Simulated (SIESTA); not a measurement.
## Predicting one run from its neighbours: the energy of slabs against their depth, a (100) slab of BaZrO3 (cut from a parent of space group no. 221; 10 atoms in the cell)

```
CELL_PARAMETERS angstrom
      4.21095     0.00000     0.00000
      0.00000     4.21095     0.00000
      0.00000     0.00000    20.31651
ATOMIC_POSITIONS crystal
  Ba 0.00000 0.00000 0.44818
  Zr 0.50000 0.50000 0.34455
  O  0.00000 0.50000 0.34455
  O  0.50000 0.50000 0.44818
  O  0.50000 0.00000 0.34455
  Ba 0.00000 0.00000 0.65545
  Zr 0.50000 0.50000 0.55182
  O  0.00000 0.50000 0.55182
  O  0.50000 0.50000 0.65545
  O  0.50000 0.00000 0.55182
```
(The smallest cell of the table.)

Computed with SIESTA with GGA PBE, numerical atomic orbitals DZP, PseudoDojo PBE standard norm-conserving potentials (rewritten from UPF to PSML).

Base settings: XC.functional = GGA; XC.authors = PBE; potentials = PseudoDojo PBE standard; PAO.BasisSize = DZP; PAO.EnergyShift = 0.005 Ry; MeshCutoff = 300 Ry; kgrid.MonkhorstPack = 3 3 1; OccupationFunction = FD; ElectronicTemperature = 50 meV; MaxSCFIterations = 150.

The starting cell has typed, rounded lattice constants, without a prior relaxation at this level. The slab is cut from that crystal, and its faces are unrelaxed. Its lattice was rescaled by up to half a per cent. Spin polarisation is off, though cut faces can carry moments; a gap of a slab can lie between surface states. The two faces of this cut differ, and no dipole correction was used. Values carry the incompleteness of an atom-centred basis. Forces in the cell shown exceed 1 eV/Å.

Deep slabs follow E = 2Aγ + N·e, so a straight line through E against N gives the surface energy without a separate bulk run; a round N·e is taken off to keep the numbers short. The area A is 17.732 Å².

| atoms N | E − N·(-699.151 eV) (eV) |
|---|---|
| 10 | 1.9026 |
| 15 | ? |
| 20 | 0.9619 |
| 25 | 0.4854 |
| 30 | 0.0122 |

Task: Fit the line to the 4 rows given and predict the withheld one.

Result: Means: x̄ = 21.250, ȳ = 0.84052. Σ(x − x̄)(y − ȳ) = -20.68 and Σ(x − x̄)² = 218.8, so b = -0.09454 and a = ȳ − b·x̄ = 2.8495; γ = a/2A = 1.287 J/m² (unrelaxed, mean of the two faces) and e = -699.2455 eV per atom. The largest residual of the fitted rows is 0.0032. At x = 15 the line gives 1.4314 eV. The run gave 1.4347 eV, a miss of 0.0033 eV. The table is a window of a longer ladder. The rows were chosen because the form fits them, the withheld one included, so this shows the method and is no test of the form.

Left out of this page: 1 run of the series outside the window shown, repeating another row's setting, or not comparable.
